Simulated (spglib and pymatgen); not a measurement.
# Li₆Cu(B₂O₅)₂: a form to analyse

```
CELL_PARAMETERS angstrom
      3.36529     0.00000     0.00000
      0.44581     6.75326     0.00000
      0.06532     1.81809     9.18784
ATOMIC_POSITIONS crystal
  Li 0.42860 0.79110 0.53000
  Li 0.57140 0.20890 0.47000
  Li 0.97030 0.51940 0.64730
  Li 0.02970 0.48060 0.35270
  Li 0.51470 0.34710 0.87610
  Li 0.48530 0.65290 0.12390
  Cu 0.00000 0.00000 0.00000
  B  0.38450 0.78110 0.78980
  B  0.61550 0.21890 0.21020
  B  0.12360 0.14740 0.68620
  B  0.87640 0.85260 0.31380
  O  0.35400 0.79350 0.93130
  O  0.64600 0.20650 0.06870
  O  0.02470 0.20150 0.81570
  O  0.97530 0.79850 0.18430
  O  0.31960 0.95870 0.67660
  O  0.68040 0.04130 0.32340
  O  0.47040 0.60900 0.73510
  O  0.52960 0.39100 0.26490
  O  0.05750 0.27900 0.55630
  O  0.94250 0.72100 0.44370
```

Q: Compute the reciprocal basis b1, b2, b3 (a_i·b_j = 2π δ_ij).

A: rows in 1/Å:
```
 1.8671  -0.1233   0.0111
 0.0000   0.9304  -0.1841
 0.0000   0.0000   0.6839
```

Zone volume 1.188 Å⁻³.

Q: How many irreducible k-points remain of a Γ-centred 8×4×4 mesh, with time reversal?

A: 68 of 128.

Coordinates from mp-1191302 of the Materials Project (computed, not measured). (spglib and pymatgen; tolerance 0.01 Å.)
